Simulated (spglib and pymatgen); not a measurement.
Zn2GaAgSe4 in I-42m

Space group I-42m (No. 121); a = 5.8846 Å, b = 5.8846 Å, c = 11.4185 Å, α = 90.00°, β = 90.00°, γ = 90.00°

```csv
atom,site,symmetry,x,y,z
Zn,4d,-4..,0.0000,0.5000,0.2500
Ga,2a,-42m,0.0000,0.0000,0.0000
Ag,2b,-42m,0.0000,0.0000,0.5000
Se,8i,..m,0.2641,0.2641,0.3711
```

All Ag atoms are moved by 0.15 Å along [100], the rest is kept.

Problem. Give the symmetry of the changed crystal and its independent sites.

Solution. Monoclinic, point group 2 (order 2, from 8), Pearson symbol mS16. Geometry alone; nothing is said of energy. Sites in one of the equivalent settings:

Space group C2 (No. 5); a = 12.846 Å, b = 5.885 Å, c = 5.885 Å, α = 90.00°, β = 117.26°, γ = 90.00°

```tsv
atom	site	symmetry	x	y	z
Zn	4c	1	0.2500	0.5000	0.2500
Ga	2a	2	0.0000	0.0000	0.0000
Ag	2b	2	0.5000	0.9745	0.5000
Se	4c	1	0.1289	0.7641	0.3649
Se	4c	1	0.3711	0.7359	0.1070
```

The structure is the DFT-relaxed one (GGA, GGA+U or r2SCAN) of Materials Project entry mp-1206353. Analysis: spglib and pymatgen, 0.01 Å.
